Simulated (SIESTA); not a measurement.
SIESTA 5.4.2, DFT, PBE, numerical atomic orbitals DZP, PseudoDojo PBE standard norm-conserving (rewritten from UPF to PSML): diamond-structure Si, atoms displaced (Si216), 216 atoms. Basis and mesh were picked for this test and aren't claimed converged.

```
Quantity                                                   Value
----------------------------  ----------------------------------
cell                          16.29, 16.29, 16.29 Å; 90, 90, 90°
distance to the nearest atom                      2.23 to 2.36 Å
task                                                         scf
k mesh                                                     1×1×1
PAO.BasisSize                                                DZP
PAO.EnergyShift                                          0.01 Ry
MeshCutoff                                                300 Ry
ElectronicTemperature                                      300 K
MaxSCFIterations                                             200
SCF.Mixer.Method                                           Pulay
SCF.Mixer.Weight                                            0.25
SCF.Mixer.History                                              6
SCF.DM.Tolerance                                          0.0001
SolutionMethod                                  diagon (default)
Diag.Algorithm                      Divide-and-Conquer (default)
SCF.Mix                                    Hamiltonian (default)
SCF.H.Tolerance                               0.001 eV (default)
SCF.Mixer.Variant                               stable (default)
k-points                                                       1
basis orbitals                                              2808
electrons                                                    864
real-space mesh                                      180×180×180
```

Machine A. It runs on a single node (Intel Xeon 6 (Granite Rapids), 96 cores on 1 socket, 2 hardware threads a core, 3 L3 cache groups, 3 NUMA nodes).

Machine B. Machine: one whole node, AMD EPYC (Zen 5), 96 cores on 1 socket, no SMT, 12 L3 cache groups; 94 cores' worth of CPU time may be used.

Wall times, medians of two to five repeats, each run alone on the node (launch to exit). Processes are pinned to neighbouring cores unless said otherwise. Build: conda-forge: Open MPI, OpenBLAS, ScaLAPACK, ELSI, no OpenMP. Other compilers and libraries give other times. Scratch files lie in a memory file system.

All on 48 ranks. Base settings, kept where nothing else is said: BlockSize = 59 by the program's choice (default), ProcessorY = 6 by the program's choice (default), Diag.BlockSize = BlockSize (default). On machine A:

```
run                   wall time on A
--------------------  --------------
the base settings               19 s
BlockSize = 8                   19 s
BlockSize = 16                  19 s
ProcessorY = 2                  20 s
Diag.BlockSize = 128            20 s
ProcessorY = 8                  19 s
BlockSize = 1                   25 s
BlockSize = 32                  19 s
```

Task: What do these runs take on the other node, and does the best choice change?

Result: 
```csv
run,A,B,B over A
the base settings,19 s,17 s,0.94
BlockSize = 8,19 s,18 s,0.93
BlockSize = 16,19 s,18 s,0.94
ProcessorY = 2,20 s,18 s,0.90
Diag.BlockSize = 128,20 s,18 s,0.92
ProcessorY = 8,19 s,17 s,0.90
BlockSize = 1,25 s,23 s,0.92
BlockSize = 32,19 s,17 s,0.93
```

B takes 0.90 to 0.94 times the time of A. The shortest run is BlockSize = 32 on both, with others too close to call.
